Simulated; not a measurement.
**Whose spectrum is this?**

Method: PBEsol, independent particles, without spin-orbit coupling, line width 0.1 eV (Gaussian); metals get a typed carrier damping. The response is along the first axis of the cell.

(E (eV), Im ε): (0.00, 0.00), (0.50, 2.44), (1.00, 5.64), (1.50, 13.00), (2.00, 29.33), (2.50, 54.45), (3.00, 21.93), (3.50, 13.98), (4.00, 7.70), (4.50, 4.76), (5.00, 3.31), (5.50, 2.93), (6.00, 2.52), (6.50, 2.98), (7.00, 3.59), (7.50, 3.27), (8.00, 4.38), (8.50, 2.79), (9.00, 2.14), (9.50, 2.10), (10.00, 2.05)

Q: To which candidate does it belong?
A. PbSe (Fm-3m)
B. CaSe (Fm-3m)
C. SnSe (Pnma)

A: A. PbSe (Fm-3m): least direct gap 0.20 eV, ε∞ = 25.20 along the first axis, strongest peak along the first axis at 2.48 eV. The others: CaSe (Fm-3m), least direct gap 2.88 eV, ε∞ = 6.32 along the first axis, strongest peak along the first axis at 5.59 eV; SnSe (Pnma), least direct gap 0.67 eV, ε∞ = 19.14 along the first axis, strongest peak along the first axis at 1.90 eV.

Wall times in the study that this comes from, which may hold more runs than are used here (cutoff 420 eV), on shared hosts:

| run | level | formula | atoms | k-mesh | dense mesh | hardware | wall time |
| --- | --- | --- | --- | --- | --- | --- | --- |
| SCF and bands | PBE | PbSe | 2 | 6×6×6 | – | 4 threads of Arm Neoverse V1 | 1.1 s |
| SCF and optical response | PBEsol | PbSe | 2 | 6×6×6 | 10×10×10 | 4 threads of Arm Neoverse V1 | 19 s |
| SCF and bands | PBEsol | CaSe | 2 | 7×7×7 | – | 4 threads of AMD EPYC 7B13 (Zen 3) | 0.72 s |
| SCF and optical response | PBEsol | CaSe | 2 | 7×7×7 | 8×8×8 | 4 threads of AMD EPYC 7B13 (Zen 3) | 4.8 s |
| SCF and optical response | PBEsol | SnSe | 8 | 2×5×5 | 4×6×6 | 4 threads of Arm Neoverse V1 | 7.3 min |
